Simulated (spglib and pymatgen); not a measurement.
Space group P4/nmm, origin choice 1 (No. 129); a = 4.481 Å, b = 4.481 Å, c = 8.213 Å, α = 90.00°, β = 90.00°, γ = 90.00°

```json
[
 {"atom": "Nd", "site": "2c", "symmetry": "4mm", "x": "0.5000", "y": "0.0000", "z": "0.2395"},
 {"atom": "Te", "site": "2c", "symmetry": "4mm", "x": "0.0000", "y": "0.5000", "z": "0.3641"},
 {"atom": "Cl", "site": "2a", "symmetry": "-4m2", "x": "0.0000", "y": "0.0000", "z": "0.0000"}
]
```

All Nd atoms are moved by 0.15 Å along [010], the rest is kept.

**Question.** Give the symmetry of the changed crystal and its independent sites.

**Answer.** Orthorhombic, point group mm2 (order 4, from 16), Pearson symbol oP6. (No energy is implied.) Sites in one of the equivalent settings:

Space group Pmn2₁ (No. 31); a = 4.481 Å, b = 8.213 Å, c = 4.481 Å, α = 90.00°, β = 90.00°, γ = 90.00°

| atom | site | symmetry | x | y | z |
|---|---|---|---|---|---|
| Nd | 2a | m.. | 0.0000 | 0.2395 | 0.5335 |
| Te | 2a | m.. | 0.5000 | 0.3641 | 0.0000 |
| Cl | 2a | m.. | 0.0000 | 0.0000 | 0.0000 |

Coordinates from mp-1018818 of the Materials Project (computed, not measured). Worked out with spglib and pymatgen to 0.01 Å.
